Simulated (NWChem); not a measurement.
```tsv
	SMILES	formula	geometry optimised at
A	[Cl][Be][Cl]	BeCl2	PBE0/def2-SVP
B	[SH][Pb][O]C	CH4OPbS, singlet	PBE0/def2-SVP
C	C[O][Ge][SH]	CH4GeOS, singlet	PBE0/def2-SVP
D	[Cl][Cd][Cl]	CdCl2	PBE0/def2-SVP
```

Question: Rank by static isotropic polarisability, lowest first, as NWChem gives it at B3LYP/def2-SVPD; def2 core potentials past Kr. Flexible species stand in one conformer each, which need not be the lowest.

Answer: A (41.6 bohr³), D (58.2 bohr³), C (76.1 bohr³), B (88.4 bohr³)
